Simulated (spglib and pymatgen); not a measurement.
## Ti4Si7Ni4 in I4/mmm

```cif
data_Ni16Si28Ti16
_chemical_formula_sum 'Ti16 Si28 Ni16'
_space_group_name_H-M_alt 'I4/mmm'
_space_group_IT_number 139
_space_group_name_Hall '-I 4 2'
_cell_length_a 12.50051
_cell_length_b 12.50051
_cell_length_c 4.91483
_cell_angle_alpha 90.000
_cell_angle_beta 90.000
_cell_angle_gamma 90.000
loop_
_atom_site_label
_atom_site_type_symbol
_atom_site_symmetry_multiplicity
_atom_site_Wyckoff_symbol
_atom_site_fract_x
_atom_site_fract_y
_atom_site_fract_z
_atom_site_occupancy
Ti1 Ti 8 j 0.00000 0.19014 0.50000 1
Ti2 Ti 8 h 0.13475 0.13475 0.00000 1
Si1 Si 4 e 0.00000 0.00000 0.24891 1
Si2 Si 8 i 0.00000 0.28997 0.00000 1
Si3 Si 8 h 0.29468 0.29468 0.00000 1
Si4 Si 8 j 0.09352 0.50000 0.00000 1
Ni1 Ni 16 k 0.14853 0.35147 0.25000 1
```

### Question
What layers does a cut along (001) meet, and what is the surface unit cell?

### Answer
Surface mesh 12.501 Å × 12.501 Å, angle 90.0°, area 156.26 Å². The stacking repeats (up to a lateral shift) every 2.457 Å. Layers (atoms within 0.1 Å grouped), per mesh:

```
layer  height (Å)     atoms  gap to next (Å)
-----  ----------  --------  ---------------
1            0.01   Si2 Ni8             1.23
2            1.23  Si12 Ti8             1.23
```

The structure is the DFT-relaxed one (GGA, GGA+U or r2SCAN) of Materials Project entry mp-18583. Analysis: spglib and pymatgen, 0.01 Å.
